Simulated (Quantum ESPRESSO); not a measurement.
Field gradients of Rb₂AlTlH₆ from the PAW reconstruction of the field gradient on a scalar-relativistic PBE ground state (a modified build of Quantum ESPRESSO, JTH datasets), 30 Ha, k-mesh 5×5×5 through Γ:

```xyz
10
Lattice="0.0000 4.3434 4.3434 4.3434 0.0000 4.3434 4.3434 4.3434 0.0000" Properties=species:S:1:pos:R:3 pbc="T T T"
Rb     2.1717     2.1717     2.1717
Rb     6.5150     6.5150     6.5150
Al     4.3434     4.3434     4.3434
Tl     0.0000     0.0000     0.0000
H      6.1314     4.3434     4.3434
H      2.5553     4.3434     4.3434
H      4.3434     6.1314     4.3434
H      4.3434     2.5553     4.3434
H      4.3434     4.3434     6.1314
H      4.3434     4.3434     2.5553
```
Geometry: a computed entry of the Materials Project; it was not checked against measured cells. It is Rb2AlTlH6 in Fm-3m; whether this form has been observed was not checked. Stability against distortions was not tested.

Vzz is the sum of three terms, each taken along its main axis: the smooth valence density, the ions (nucleus and frozen core) with the augmentation charges of all other spheres, and the all-electron minus smooth density in the atom's own sphere. The split hangs on the datasets.  Cores are frozen. Against all-electron runs on small test molecules, this scheme's |Vzz| missed by −3 to +1 % on H.

| site | smooth valence density | ions and other spheres | own sphere | Vzz (a.u.) |
|---|---|---|---|---|
| H (atoms 5, 6, 7, 8, 9, 10) | -0.062 | 0.116 | (withheld) | (withheld) |

Question: Some entries are withheld; supply them.

Answer: 
- H (atoms 5, 6, 7, 8, 9, 10), own sphere: 0.000
- H (atoms 5, 6, 7, 8, 9, 10), Vzz (a.u.): 0.054
